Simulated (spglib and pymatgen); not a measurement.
## Al3Pd5 structure problem

The cell below is in an arbitrary setting: basis, origin, orientation and order of atoms are not standard.

```xyz
16
Lattice="5.7618 -9.6284 3.6984 -9.9587 5.2066 -0.8506 -8.1765 4.8843 -4.4659" Properties=species:S:1:pos:R:3 pbc="T T T"
Al    -9.9921     3.9552    -3.6562
Al    -7.1113    -0.8590    -1.8070
Al   -12.8547     3.2152    -2.7401
Al    -8.3510     1.5892    -0.3751
Al   -13.4154     6.6434    -3.3220
Al    -3.1500    -4.6110     2.7413
Pd    -7.8617     3.2676    -2.5447
Pd   -10.4685     2.7104    -1.5188
Pd    -3.9461    -0.2416    -0.3018
Pd    -0.6085    -4.1584     1.6925
Pd    -5.9039     1.5130    -1.4233
Pd   -11.2980     5.5222    -2.1783
Pd    -6.6835    -0.3276     0.6177
Pd    -9.3212    -1.0682    -0.6165
Pd    -3.0230    -3.3012     0.4259
Pd    -5.4375    -2.4440    -0.8407
```

Question: What is the symmetry of this crystal? Give space group, standard cell and sites.

Answer: Orthorhombic, point group mmm, Pearson symbol oP16; the primitive cell holds 16 atoms. Sites, in one of the equivalent choices of origin:

Space group Pbam (No. 55); a = 5.378 Å, b = 10.519 Å, c = 4.044 Å, α = 90.00°, β = 90.00°, γ = 90.00°

```
atom  site  symmetry       x       y       z
----  ----  --------  ------  ------  ------
Al      2a     ..2/m  0.0000  0.0000  0.0000
Al      4h       ..m  0.1640  0.3581  0.5000
Pd      4h       ..m  0.1872  0.1060  0.5000
Pd      2c     ..2/m  0.0000  0.5000  0.0000
Pd      4g       ..m  0.4054  0.2674  0.0000
```

The structure is the DFT-relaxed one (GGA, GGA+U or r2SCAN) of Materials Project entry mp-16523. Worked out with spglib and pymatgen to 0.01 Å.
